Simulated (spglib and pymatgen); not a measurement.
**TbAl₃: one structure**

The cell below is in an arbitrary setting: basis, origin, orientation and order of atoms are not standard.

```
TbAl3
1.0
    6.31778     2.72483    -3.61718
    0.83333    -2.35013    -5.75928
   -4.35453     0.99877    -1.03763
Al Tb
6 2
Direct
  0.24971   0.03161   0.93120
  0.95948   0.61207   0.14097
  0.81437   0.46696   0.49586
  0.39483   0.17673   0.57632
  0.95948   0.17673   0.14097
  0.24971   0.46696   0.93120
  0.43793   0.65518   0.61942
  0.77126   0.98851   0.45275
```

Problem. Reduce this cell to its standard setting and name the space group.

Solution. Hexagonal, point group 6/mmm, Pearson symbol hP8; the primitive cell holds 8 atoms. Sites, in one of the equivalent choices of origin:

Space group P6₃/mmc (No. 194); a = b = 6.276 Å, c = 4.587 Å, α = β = 90.00°, γ = 120.00°

| atom | site | symmetry | x | y | z |
|---|---|---|---|---|---|
| Tb | 2d | -6m2 | 0.6667 | 0.3333 | 0.2500 |
| Al | 6h | mm2 | 0.1451 | 0.2902 | 0.2500 |

Structure: Materials Project mp-867232, relaxed with DFT. Worked out with spglib and pymatgen to 0.01 Å.
